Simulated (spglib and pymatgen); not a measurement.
Space group C2/c (No. 15); a = 10.5471 Å, b = 11.2565 Å, c = 5.3980 Å, α = γ = 90.00°, β = 118.38°

```json
[
 {"atom": "Lu", "site": "8f", "symmetry": "1", "x": "0.2323", "y": "0.3623", "z": "0.2347"},
 {"atom": "Co", "site": "4e", "symmetry": "2", "x": "0.0000", "y": "0.0032", "z": "0.7500"},
 {"atom": "Co", "site": "8f", "symmetry": "1", "x": "0.0984", "y": "0.6393", "z": "0.1266"},
 {"atom": "Si", "site": "4e", "symmetry": "2", "x": "0.0000", "y": "0.2279", "z": "0.2500"},
 {"atom": "Si", "site": "4e", "symmetry": "2", "x": "0.0000", "y": "0.4879", "z": "0.2500"},
 {"atom": "Si", "site": "4e", "symmetry": "2", "x": "0.0000", "y": "0.2127", "z": "0.7500"},
 {"atom": "Si", "site": "8f", "symmetry": "1", "x": "0.1651", "y": "0.0980", "z": "0.1664"}
]
```

Q: Decompose the zone-centre vibrations into irreducible representations and say which are IR or Raman active.

A: Point group 2/m, 20 atoms in the primitive cell, 60 modes. Γ = 13Ag + 17Bg + 13Au + 17Bu. Acoustic: Au + 2Bu. IR active: 12Au + 15Bu. Raman active: 13Ag + 17Bg. Silent: none. (Labels as in phonopy's character tables, standard setting.)

The structure is the DFT-relaxed one (GGA, GGA+U or r2SCAN) of Materials Project entry mp-15826. (spglib and pymatgen; tolerance 0.01 Å.)
